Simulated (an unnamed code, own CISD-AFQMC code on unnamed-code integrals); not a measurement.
CH4Si, SMILES `C[SiH]` (excited triplet) (charge 0, multiplicity 3). This triplet is an excited state, 1.01 eV above the relaxed singlet at the level composite: frozen-core CCSD(T) with HF/cc-pVQZ and the correlation energy extrapolated as X^-3 from cc-pVTZ and cc-pVQZ, plus CCSDT(Q) minus CCSD(T) in cc-pVDZ // PBE0-D3(BJ)/def2-TZVP (unnamed code).

Z-matrix (Å, degrees):
```
C
H 1 1.0915
H 1 1.0924 2 108.26
H 1 1.0925 2 108.26 3 -118.32
Si 1 1.8843 2 109.86 4 -120.83
H 5 1.4906 1 118.91 2 179.90
```
Charge 0, spin multiplicity 3.

Frozen-core correlation energies in cc-pVDZ at a geometry from PBE0-D3(BJ)/def2-TZVP, on an HF energy of -329.05554 Ha (<S^2> = 2.00). Wave-function levels are from the unnamed code, the walk from an own CISD-AFQMC code on the unnamed code integrals (time step 0.005/Ha, trial state from CCSD amplitudes, largest double 0.03).

| level | correlation energy (mHa) |
|---|---|
| MP2 | -215.4 |
| CCSD | -249.4 |
| CCSD(T) | -255.9 |
| CCSDT(Q) | -257.2 |

Task: What correlation energy does phaseless AFQMC give, and where does it lie among these levels?

Result: -257.1 ± 0.2 mHa (one standard error). AFQMC minus each level: MP2 -41.7 mHa, CCSD -7.7 mHa, CCSD(T) -1.1 mHa, CCSDT(Q) +0.1 mHa.
